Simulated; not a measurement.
One start relaxed at several levels (unnamed code in def2-TZVP; PBE unrestricted, r2SCAN unrestricted, B3LYP (VWN5) unrestricted, PBE0 unrestricted): [C2H6ClSi]+, multiplicity 1.

```xyz
10

C     -1.5666    -0.5003     0.0737
Si    -0.0646     0.6285    -0.1087
C      1.6558    -0.0413     0.0060
Cl    -0.3998     2.5812    -0.3590
H     -2.0053    -0.4308     1.0154
H     -1.3742    -1.5283    -0.1202
H     -2.3473    -0.2229    -0.6291
H      2.3073     0.3352    -0.8254
H      2.1036     0.3047     0.9283
H      1.6910    -1.1260     0.0190
```
Charge +1, spin multiplicity 1.

Bonds are judged by distance (1.2 times the sum of covalent radii, 1.32 for bridging hydrogen, 1.5 where pieces are held stiffly; atoms across a flat four-ring of two O, N, S or halogen bridges, and doubly bridged s-block atoms, are not joined).

| level | first stationary point | lowering from it (kcal/mol) | final structure | point group | Cl–Si bonds (Å) | C–Si bonds (Å) | C–H bonds (Å) | lowest mode (cm⁻¹) | rough cost (core-s, shared machine) |
|---|---|---|---|---|---|---|---|---|---|
| PBE | very flat minimum (lowest mode 5i cm⁻¹; its symmetry is not resolved) | 0.0 | same bonds | C1 | 1.990 | 1.829 | 1.098 to 1.106 | 5i | 400 |
| r2SCAN | minimum | 0.0 | same bonds | C1 | 1.975 | 1.815 to 1.816 | 1.091 to 1.099 | 24 | 700 |
| B3LYP (VWN5) | minimum | 0.0 | same bonds | C1 | 1.983 | 1.825 to 1.826 | 1.090 to 1.098 | 26 | 500 |
| PBE0 | very flat minimum (lowest mode 12 cm⁻¹; its symmetry is not resolved) | 0.0 | same bonds | C1 | [?] | [?] | 1.091 to 1.099 | 12 | 800 |

Problem. Estimate the withheld PBE0 entries.

Solution. 
- PBE0, Cl–Si bonds (Å): 1.973
- PBE0, C–Si bonds (Å): 1.817

No other multiplicity that converged ends lower. At the end point <S²> = 0.00.
